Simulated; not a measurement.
Input (CCSD(T)/def2-SVP):

Input for the program:
```yaml
crystal:
  periodic: [false, false, false]
  atoms:
    - {symbol: Si, position_ang: [-0.00000000, -0.00000000, -0.60350061]}
    - {symbol: F, position_ang: [0.00000000, 0.00000000, 0.93877873]}
basis:
  gaussian:
    orbitals: def2-SVP
total_charge: 1
magnetization: {spin_polarized: false}
correlation: {method: ccsd_t, electrons: outside_noble_gas}
```

Output:

```
Functional definition: HF
integrals: 0.00 GiB planned
294 factors; integrals over basis functions are off by at most 6.1e-4 eV
mean field: 0.05 GiB planned
mean field evaluation 1: about -10548.2640 eV, gradient 6.6e1 eV
mean field evaluation 2: about -10548.2638 eV, gradient 6.6e1 eV
mean field evaluation 4: about -10555.8562 eV, gradient 2.5e0 eV
mean field evaluation 8: about -10555.8879 eV, gradient 1.6e-1 eV
mean field evaluation 16: about -10555.8846 eV, gradient 5.2e-1 eV
mean field -10555.88800125 eV, -387.9217290080 hartree, gradient 4.7e-7 eV, S^2 0.000000; 0 other end points of the search recorded, 0 dependent functions left out
6 core orbitals not correlated
reference -10555.88800125 eV, -387.9217290080 hartree; 5, 5 occupied and 21, 21 virtual orbitals, 294 factors
second order -6.72330729 eV of doubles, -0.00000000 eV of singles
coupled cluster: 0.05 GiB planned
cycle   1  -6.77175061 eV  change   -4.8e-2 eV  update   9.2e-2
cycle   2  -7.01272255 eV  change   -2.4e-1 eV  update   3.2e-2
cycle   3  -7.09774979 eV  change   -8.5e-2 eV  update   1.9e-2
cycle   4  -7.09136958 eV  change    6.4e-3 eV  update   3.2e-3
cycle   5  -7.08998914 eV  change    1.4e-3 eV  update   1.3e-3
cycle   6  -7.09050934 eV  change   -5.2e-4 eV  update   4.1e-4
cycle   7  -7.09031840 eV  change    1.9e-4 eV  update   1.3e-4
cycle   8  -7.09028237 eV  change    3.6e-5 eV  update   3.8e-5
cycle   9  -7.09031051 eV  change   -2.8e-5 eV  update   1.1e-5
cycle  10  -7.09030992 eV  change    6.0e-7 eV  update   2.4e-6
perturbative correction -0.14978052 eV, -0.0055043327 hartree
Total energy: -10563.12809169 eV, -388.1877974241 hartree
```
